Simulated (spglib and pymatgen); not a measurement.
Simulated powder pattern, Fe Kα, λ = 1.93735 Å (kinematic, ideal powder, no thermal factors, no anomalous dispersion; the 14 strongest lines at most, above 1 %, up to 2θ = 90°):

```
2θ (°)  I/Imax (%)
------  ----------
27.36           39
28.40           69
39.52          100
40.17           95
40.56           46
40.65           45
49.69           26
56.45           24
58.77           43
71.86           19
72.65           20
73.21           17
73.64           16
73.96           19
```

Problem. Which structure gives this pattern?
A. MnHO2, Pmn2₁ (No. 31), a = 2.8930 Å, b = 4.4405 Å, c = 5.2371 Å, α = β = γ = 90.00°
B. MnBiO3, P2₁/c (No. 14), a = 9.8166 Å, b = 5.5782 Å, c = 10.0222 Å, α = γ = 90.00°, β = 111.39°
C. Ba2MnO4, I4/mmm (No. 139), a = b = 4.0592 Å, c = 13.3012 Å, α = β = γ = 90.00°
D. Mn(CoO3)2, C2/m (No. 12), a = 12.5702 Å, b = 2.8802 Å, c = 5.7715 Å, α = γ = 90.00°, β = 104.06°

Solution. B, MnBiO3, P2₁/c (No. 14), a = 9.8166 Å, b = 5.5782 Å, c = 10.0222 Å, α = γ = 90.00°, β = 111.39°

Other candidates: Ba2MnO4, DFT-relaxed, Materials Project mp-753330; Mn(CoO3)2, DFT-relaxed, Materials Project mp-763057; MnHO2, DFT-relaxed, Materials Project mp-626068.

Structure: Materials Project mp-1194603, relaxed with DFT. Analysis: spglib and pymatgen, 0.01 Å.
